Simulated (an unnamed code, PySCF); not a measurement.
Breaking a bond: HF, singlet.

RKS-PBE = restricted PBE/cc-pVTZ (unnamed code); UKS-PBE = unrestricted PBE/cc-pVTZ (unnamed code); RKS-BHandHLYP = PySCF 2.14.0 with restricted BHandHLYP/cc-pVTZ; MRCISD+Q = FIC MRCISD+Q on CASSCF(8,5)/cc-pVTZ, frozen core (unnamed code).

Energies relative to the lowest point of each curve near equilibrium, in kcal/mol; the last columns give the difference from MRCISD+Q:

```
R / Å  RKS-PBE  UKS-PBE  RKS-BHandHLYP  MRCISD+Q  RKS-PBE − MRCISD+Q  UKS-PBE − MRCISD+Q  RKS-BHandHLYP − MRCISD+Q
-----  -------  -------  -------------  --------  ------------------  ------------------  ------------------------
0.74      38.5     38.5           33.5      35.4                 3.2                 3.2                      -1.9
0.79      18.1     18.1           14.5      15.8                 2.3                 2.3                      -1.3
0.83       8.2      8.2            5.7       6.6                 1.6                 1.6                      -0.9
0.86       3.7      3.7            2.0       2.6                 1.1                 1.1                      -0.6
0.89       1.1      1.1            0.2       0.5                 0.6                 0.6                      -0.3
0.92       0.0      0.0            0.0       0.0                 0.0                 0.0                       0.0
0.95       0.2      0.2            1.0       0.7                -0.6                -0.6                       0.3
0.97       0.9      0.9            2.2       1.8                -0.9                -0.9                       0.5
1.02       4.2      4.2            6.9       6.0                -1.9                -1.9                       0.9
1.08      10.2     10.2           14.6      13.2                -2.9                -2.9                       1.4
1.15      19.1     19.1           25.3      23.2                -4.1                -4.1                       2.1
1.24      31.8     31.8           40.4      37.4                -5.5                -5.5                       3.0
1.39      53.5     53.5           65.8      60.8                -7.3                -7.3                       5.0
1.49      67.3     67.3           81.9      75.1                -7.8                -7.8                       6.8
1.64      86.0     86.0          104.1      93.5                -7.5                -7.5                      10.6
1.86     108.8    106.9          131.6     112.8                -4.0                -5.9                      18.8
2.03     122.8    116.5          149.1     122.2                 0.6                -5.8                      26.8
2.27     138.1    124.7          168.9     129.7                 8.4                -5.0                      39.2
2.47     147.7    129.0          182.0     132.9                14.8                -3.9                      49.1
2.76     157.6    132.8          196.4     134.9                22.7                -2.0                      61.5
3.22     166.9    136.0          211.6     135.8                31.1                 0.2                      75.8
3.61     171.2    137.3          219.7     136.0                35.2                 1.3                      83.7
```

RKS-PBE is furthest from MRCISD+Q at 3.61 (35.2 kcal/mol, above); its mean absolute difference over the points is 7.5 kcal/mol.

UKS-PBE is furthest from MRCISD+Q at 1.49 (-7.8 kcal/mol, below); its mean absolute difference over the points is 3.2 kcal/mol.

RKS-BHandHLYP is furthest from MRCISD+Q at 3.61 (83.7 kcal/mol, above); its mean absolute difference over the points is 17.7 kcal/mol.

The restricted form behind RKS-PBE, RKS-BHandHLYP keeps the bonding electrons paired and can't separate into open-shell fragments. The unrestricted determinant behind UKS-PBE is spin-contaminated at 1.86 to 3.61 Å (<S²> up to 0.9, against 0.00 for a pure singlet). At the longest distance RKS-BHandHLYP leaves fractional charges on the fragments, a sign of delocalisation error or of the restricted form.
